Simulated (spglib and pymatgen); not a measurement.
An unreduced description of a crystal follows.

```
CELL_PARAMETERS angstrom
     10.53446     2.76272     0.70925
      3.15118     0.52561    -4.60195
     13.88587     8.73755     7.09642
ATOMIC_POSITIONS crystal
  La 0.02963 0.75191 0.01980
  La 0.18276 0.75191 0.71354
  La 0.60798 0.75191 0.86310
  La 0.76111 0.75191 0.55684
  O  0.76190 0.18786 0.53837
  O  0.60139 0.18921 0.87346
  O  0.02884 0.31596 0.03827
  O  0.05831 0.31743 0.26870
  O  0.73243 0.18639 0.30794
  O  0.31475 0.62369 0.14048
  O  0.63380 0.89690 0.10242
  O  0.92378 0.17097 0.95743
  O  0.18935 0.31461 0.70318
  O  0.47599 0.88013 0.43616
  O  0.86696 0.33285 0.61921
  O  0.15694 0.60692 0.47422
  Ti 0.89537 0.75191 0.28832
  Ti 0.47100 0.75191 0.13707
  Ti 0.31974 0.75191 0.43958
```

Question: What is the symmetry of this crystal? Give space group, standard cell and sites.

Answer: Trigonal, point group -3, Pearson symbol hR19; the primitive cell holds 19 atoms. Sites, in one of the equivalent choices of origin:

Space group R-3, hexagonal axes (No. 148); a = 5.602 Å, b = 5.602 Å, c = 26.370 Å, α = 90.00°, β = 90.00°, γ = 120.00°

```csv
atom,site,symmetry,x,y,z
La,6c,3.,0.0000,0.0000,0.1343
La,6c,3.,0.0000,0.0000,0.2874
Ti,3a,-3.,0.0000,0.0000,0.0000
Ti,6c,3.,0.0000,0.0000,0.4244
O,18f,1,0.0914,0.3277,0.2111
O,18f,1,0.1021,0.3324,0.0412
```

The structure is the DFT-relaxed one (GGA, GGA+U or r2SCAN) of Materials Project entry mp-3249. Worked out with spglib and pymatgen to 0.01 Å.
